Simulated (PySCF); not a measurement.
Gas-phase reaction: SiH₃ + HF = SiH₂F + 2 H

Method: PySCF energies plus ideal-gas RRHO corrections (1 bar). † marks an energy on the PBE0/def2-TZVP geometry and frequencies; other levels use their own. 6-31G* has spherical d functions here. Open shells (unrestricted): SiH₃ (multiplicity 2), SiH₂F (multiplicity 2), H (multiplicity 2); the rest are closed-shell singlets. B3LYP is the form with VWN-RPA correlation. SiH₂F: computed as isolated molecules; such fragments, hydroxides, amides, oligomers or adducts are transient or little studied in the gas.

B3LYP/6-31G* gives ΔH°(298 K) = 300 kJ.

Problem. What do PBE/def2-TZVP†, PBE0/def2-QZVP†, BLYP/def2-TZVP† give?

Solution. PBE/def2-TZVP†: 310 kJ; PBE0/def2-QZVP†: 317 kJ; BLYP/def2-TZVP†: 318 kJ. For scale, ΔH°(298 K) is 300 kJ at this level, 320 kJ at ωB97M-V/def2-TZVP†, and runs from 202 to 359 kJ over the 20 levels computed († marks an energy on the PBE0/def2-TZVP geometry).
